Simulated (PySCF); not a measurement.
Precursor series Sc Br-H. All species are isolated molecules in the gas phase.

The HOMO from two functionals at the same geometries (BP86-D3(BJ)/def2-SVP), both in PySCF: PBE-D3(BJ)/def2-TZVP and TPSSh-D3(BJ)/def2-TZVP. 

```json
[
 {"species": "0 of 3 Br replaced by H ([Sc(Br)3])", "PBE-D3(BJ)/def2-TZVP (eV)": "-7.33"},
 {"species": "1 of 3 Br replaced by H", "PBE-D3(BJ)/def2-TZVP (eV)": "-6.90"},
 {"species": "3 of 3 Br replaced by H ([Sc(H)3])", "PBE-D3(BJ)/def2-TZVP (eV)": "-6.20"}
]
```

Task: What does TPSSh-D3(BJ)/def2-TZVP give for each?

Result: 
- 0 of 3 Br replaced by H ([Sc(Br)3]): -7.93
- 1 of 3 Br replaced by H: -7.66
- 3 of 3 Br replaced by H ([Sc(H)3]): -6.94
Over these rows, drawn at random from the members with no instability flagged (it was tested for open shells, ions and some series alone), PBE minus TPSSh-D3(BJ): mean +0.70 eV, from +0.60 eV to +0.76 eV.
